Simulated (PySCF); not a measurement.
CF3I. Atoms are numbered in the order given.

```xyz
5

F     -1.0783    -0.6225    -1.6548
C      0.0000     0.0000    -1.2011
F      1.0783    -0.6225    -1.6548
F      0.0000     1.2451    -1.6548
I      0.0000     0.0000     0.9790
```
Charge 0, spin multiplicity 1.

Geometry optimised at r2SCAN-D4/def2-SVP. The def2 effective core potentials stand for the cores of I; spin–orbit coupling is left out.

Level of theory: r2SCAN/def2-TZVP (PySCF).

ESP charges are fitted to the potential on shells at 1.4 to 2.0 van der Waals radii. Atomic charges (e):

```json
[
 {"atom": "F1", "Löwdin": "0.22", "ESP fit": "0.01"},
 {"atom": "C2", "Löwdin": "-0.93", "ESP fit": "-0.06"},
 {"atom": "F3", "Löwdin": "0.22", "ESP fit": "0.01"},
 {"atom": "F4", "Löwdin": "0.22", "ESP fit": "0.01"},
 {"atom": "I5", "Löwdin": "0.27", "ESP fit": "0.03"}
]
```

Give the Mayer and Wiberg (Löwdin basis) orders of the bonds. (Estimate from the structure and the level; the computed values follow.)


| bond | Mayer | Wiberg |
|---|---|---|
| F1–C2 | 1.14 | 1.84 |
| C2–F3 | 1.14 | 1.84 |
| C2–F4 | 1.14 | 1.84 |
| C2–I5 | 1.02 | 1.41 |
